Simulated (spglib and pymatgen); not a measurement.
**NaHSO4 in P2₁/c**

Space group P2₁/c (No. 14); a = 5.1883 Å, b = 7.6030 Å, c = 9.4720 Å, α = γ = 90.00°, β = 112.36°

```
atom  site  symmetry       x       y       z
----  ----  --------  ------  ------  ------
Na      4e         1  0.0131  0.9907  0.2985
H       4e         1  0.3806  0.0385  0.1270
S       4e         1  0.4045  0.7737  0.0638
O       4e         1  0.3014  0.2568  0.3344
O       4e         1  0.6335  0.1701  0.0920
O       4e         1  0.2779  0.9287  0.1335
O       4e         1  0.2364  0.6201  0.0621
```

### Question
Decompose the zone-centre vibrations into irreducible representations and say which are IR or Raman active.

### Answer
Point group 2/m, 28 atoms in the primitive cell, 84 modes. Γ = 21Ag + 21Bg + 21Au + 21Bu. Acoustic: Au + 2Bu. IR active: 20Au + 19Bu. Raman active: 21Ag + 21Bg. Silent: none. (Labels as in phonopy's character tables, standard setting.)

Coordinates from mp-634378 of the Materials Project (computed, not measured). Analysis: spglib and pymatgen, 0.01 Å.
